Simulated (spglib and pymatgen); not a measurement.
Zn7Mo: one structure

An unreduced description of a crystal follows.

```cif
data_MoZn7
_chemical_formula_sum 'Mo1 Zn7'
_space_group_name_H-M_alt 'P 1'
_space_group_IT_number 1
_cell_length_a 5.45014
_cell_length_b 7.70766
_cell_length_c 9.43992
_cell_angle_alpha 144.736
_cell_angle_beta 106.779
_cell_angle_gamma 45.000
loop_
_space_group_symop_operation_xyz
  'x, y, z'
loop_
_atom_site_label
_atom_site_type_symbol
_atom_site_fract_x
_atom_site_fract_y
_atom_site_fract_z
_atom_site_occupancy
Mo1 Mo 0.42140 0.10445 0.62437 1
Zn1 Zn 0.42140 0.60445 0.62437 1
Zn2 Zn 0.42140 0.10445 0.12437 1
Zn3 Zn 0.92140 0.10445 0.62437 1
Zn4 Zn 0.92140 0.60445 0.12437 1
Zn5 Zn 0.42140 0.60445 0.12437 1
Zn6 Zn 0.92140 0.10445 0.12437 1
Zn7 Zn 0.92140 0.60445 0.62437 1
```

Problem. Determine the space group and list the independent atoms.

Solution. Cubic, point group m-3m, Pearson symbol cF32; the primitive cell holds 8 atoms. Sites, in one of the equivalent choices of origin:

Space group Fm-3m (No. 225); a = b = c = 7.708 Å, α = β = γ = 90.00°

```json
[
 {"atom": "Zn", "site": "24d", "symmetry": "m.mm", "x": "0.0000", "y": "0.2500", "z": "0.2500"},
 {"atom": "Zn", "site": "4b", "symmetry": "m-3m", "x": "0.5000", "y": "0.5000", "z": "0.5000"},
 {"atom": "Mo", "site": "4a", "symmetry": "m-3m", "x": "0.0000", "y": "0.0000", "z": "0.0000"}
]
```

The structure is the DFT-relaxed one (GGA, GGA+U or r2SCAN) of Materials Project entry mp-644500. Worked out with spglib and pymatgen to 0.01 Å.
